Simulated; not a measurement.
The volume per atom in a series of structures.

Cell A: MnO2 (rutile, P4₂/mnm), 6 atoms in the cell; metallic (partly filled levels) with PBE; spin state with PBE: moments up on 1 and down on 1 atoms, net moment 0.0 μB a cell, k-point mesh 12×8×8 on the run's own vectors.
```xyz
6
Lattice="0.0000 0.0000 2.8614 3.1144 -3.1144 0.0000 3.1144 3.1144 0.0000" Properties=species:S:1:pos:R:3 pbc="T T T"
Mn     0.0000     0.0000     0.0000
Mn     3.1144     0.0000     1.4307
O      3.1144    -1.2206     0.0000
O      3.1144     1.2206     0.0000
O      1.2206     0.0000     1.4307
O      5.0081     0.0000     1.4307
```
Directions of the spins with PBE, in the order of the atoms (0 for none): + - 0 0 0 0.

Cell B: MnO2 (CdI2 type, P-3m1), 6 atoms in the cell; this is a cell whose start was taken from, or built on, an entry of a structure database, and that this text hasn't matched to a measured one; spin state with PBE: moments up on 1 and down on 1 atoms, net moment 0.0 μB a cell, k-point mesh 12×8×8 on the run's own vectors.
```
CELL_PARAMETERS angstrom
      0.00000    -2.85795     0.00000
     -4.61882     0.00000     0.00039
      0.00042     0.00000    -4.94640
ATOMIC_POSITIONS crystal
  Mn 0.00000 0.50000 0.00000
  O  0.00000 0.70788 0.66689
  O  0.50000 0.29212 0.83311
  Mn 0.50000 0.50000 0.50000
  O  0.50000 0.70788 0.16689
  O  0.00000 0.29212 0.33311
```
Directions of the spins with PBE, in the order of the atoms (0 for none): + 0 0 - 0 0.

Computed with an electronic-structure code (plane waves, PAW), the program's default PAW set. Each column's cells are at rest at that level. No structure search was made; lower ones may exist. The d electrons get no Hubbard U. The meshes named are those of the closing points.

Values (Å³):

| cell | PBE+D3(BJ) |
|---|---|
| A | 9.25 |
| B | 10.88 |

With PBE+D3(BJ) the value of B exceeds that of A by 1.63 Å³.

The program is an electronic-structure code.
